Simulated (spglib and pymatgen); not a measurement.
Given:

```
NdGeIr
1.0
    7.21256     0.00000     0.00000
    0.00000     4.46365     0.00000
    0.00000     0.00000     7.47284
Nd Ge Ir
4 4 4
Direct
  0.98313   0.25000   0.19581
  0.01687   0.75000   0.80419
  0.51687   0.75000   0.69581
  0.48313   0.25000   0.30419
  0.82179   0.25000   0.58555
  0.17821   0.75000   0.41445
  0.67821   0.75000   0.08555
  0.32179   0.25000   0.91445
  0.19560   0.25000   0.59063
  0.80440   0.75000   0.40937
  0.30440   0.75000   0.09063
  0.69560   0.25000   0.90937
```

Task: What is the symmetry of this crystal? Give space group, standard cell and sites.

Result: Orthorhombic, point group mmm, Pearson symbol oP12; the primitive cell holds 12 atoms. Sites, in one of the equivalent choices of origin:

Space group Pnma (No. 62); a = 7.213 Å, b = 4.464 Å, c = 7.473 Å, α = β = γ = 90.00°

```json
[
 {"atom": "Nd", "site": "4c", "symmetry": ".m.", "x": "0.4831", "y": "0.2500", "z": "0.3042"},
 {"atom": "Ge", "site": "4c", "symmetry": ".m.", "x": "0.1782", "y": "0.7500", "z": "0.4145"},
 {"atom": "Ir", "site": "4c", "symmetry": ".m.", "x": "0.1956", "y": "0.2500", "z": "0.5906"}
]
```

Structure: Materials Project mp-1103641, relaxed with DFT. (spglib and pymatgen; tolerance 0.01 Å.)
